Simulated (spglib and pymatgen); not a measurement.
## NbNi₆Mo in Pmm2

```cif
data_MoNbNi6
_chemical_formula_sum 'Nb1 Ni6 Mo1'
_space_group_name_H-M_alt 'Pmm2'
_space_group_IT_number 25
_space_group_name_Hall 'P 2 -2'
_cell_length_a 4.21449
_cell_length_b 5.02851
_cell_length_c 4.46927
_cell_angle_alpha 90.000
_cell_angle_beta 90.000
_cell_angle_gamma 90.000
loop_
_atom_site_label
_atom_site_type_symbol
_atom_site_symmetry_multiplicity
_atom_site_Wyckoff_symbol
_atom_site_fract_x
_atom_site_fract_y
_atom_site_fract_z
_atom_site_occupancy
Nb1 Nb 1 a 0.00000 0.00000 0.65388 1
Ni1 Ni 1 b 0.00000 0.50000 0.66836 1
Ni2 Ni 1 c 0.50000 0.00000 0.31901 1
Ni3 Ni 2 h 0.50000 0.25501 0.84385 1
Ni4 Ni 2 g 0.00000 0.25633 0.16058 1
Mo1 Mo 1 d 0.50000 0.50000 0.34988 1
```

What layers does a cut along (010) meet, and what is the surface unit cell?

Surface mesh 4.214 Å × 4.469 Å, angle 90.0°, area 18.84 Å². The stacking repeats (up to a lateral shift) every 5.029 Å. Layers (atoms within 0.1 Å grouped), per mesh:

| layer | height (Å) | atoms | gap to next (Å) |
|---|---|---|---|
| 1 | 0.00 | Ni2 | 1.23 |
| 2 | 1.23 | Mo Ni | 1.23 |
| 3 | 2.46 | Ni2 | 1.29 |
| 4 | 3.75 | Nb Ni | 1.29 |

Coordinates from mp-1220426 of the Materials Project (computed, not measured). By spglib and pymatgen, symprec 0.01 Å.
